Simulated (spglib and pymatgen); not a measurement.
```cif
data_Br6Cs2Dy2
_chemical_formula_sum 'Cs2 Dy2 Br6'
_space_group_name_H-M_alt 'P4/mbm'
_space_group_IT_number 127
_space_group_name_Hall '-P 4 2ab'
_cell_length_a 8.01740
_cell_length_b 8.01740
_cell_length_c 5.72982
_cell_angle_alpha 90.000
_cell_angle_beta 90.000
_cell_angle_gamma 90.000
loop_
_atom_site_label
_atom_site_type_symbol
_atom_site_symmetry_multiplicity
_atom_site_Wyckoff_symbol
_atom_site_fract_x
_atom_site_fract_y
_atom_site_fract_z
_atom_site_occupancy
Cs1 Cs 2 c 0.00000 0.50000 0.50000 1
Dy1 Dy 2 a 0.00000 0.00000 0.00000 1
Br1 Br 2 b 0.50000 0.50000 0.50000 1
Br2 Br 4 g 0.27956 0.22044 0.00000 1
```

What layers does a cut along (110) meet, and what is the surface unit cell?

Surface mesh 5.730 Å × 11.338 Å, angle 90.0°, area 64.97 Å². The stacking repeats (up to a lateral shift) every 5.669 Å. Layers (atoms within 0.1 Å grouped), per mesh:

```
layer  height (Å)    atoms  gap to next (Å)
-----  ----------  -------  ---------------
1            0.00  Br2 Cs2             2.50
2            2.50       Br             0.34
3            2.83  Br2 Dy2             0.34
4            3.17       Br             2.50
```

Coordinates from mp-1079040 of the Materials Project (computed, not measured). Analysis: spglib and pymatgen, 0.01 Å.
